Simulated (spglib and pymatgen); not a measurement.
Total pair distribution g(r) of the ideal crystal, all pairs weighted alike, broadened by a Gaussian of σ = 0.08 Å:

```tsv
r (Å)	g(r)
1.6	0.00
1.7	0.01
1.8	0.26
1.9	1.30
2.0	1.42
2.1	0.38
2.2	0.62
2.3	2.12
2.4	2.10
2.5	0.74
2.6	0.63
2.7	1.61
2.8	1.97
2.9	0.68
3.0	0.47
3.1	0.89
3.2	1.01
3.3	1.33
3.4	1.37
3.5	1.09
3.6	0.76
3.7	0.85
3.8	0.94
3.9	1.01
4.0	1.12
4.1	1.16
4.2	0.99
4.3	0.83
4.4	0.72
4.5	0.54
4.6	0.52
4.7	0.71
4.8	0.89
4.9	1.34
5.0	1.58
5.1	1.46
5.2	1.09
5.3	0.81
5.4	0.79
5.5	0.89
5.6	1.19
5.7	1.21
5.8	1.13
5.9	1.31
6.0	1.25
```

Which structure gives this pair distribution?
(A) Ca3WO6, P2₁/c (No. 14), a = 5.6033 Å, b = 5.8734 Å, c = 9.8354 Å, α = γ = 90.00°, β = 124.25°
(B) CaMnO3, Pnma (No. 62), a = 5.3990 Å, b = 7.5715 Å, c = 5.3334 Å, α = β = γ = 90.00°
(C) CuWO4, P-1 (No. 2), a = 4.7331 Å, b = 4.9781 Å, c = 5.9260 Å, α = 87.07°, β = 83.25°, γ = 86.62°

A, Ca3WO6, P2₁/c (No. 14), a = 5.6033 Å, b = 5.8734 Å, c = 9.8354 Å, α = γ = 90.00°, β = 124.25°

Other candidates: CaMnO3, DFT-relaxed, Materials Project mp-19201; CuWO4, DFT-relaxed, Materials Project mp-22773.

Structure: Materials Project mp-779906, relaxed with DFT. Worked out with spglib and pymatgen to 0.01 Å.
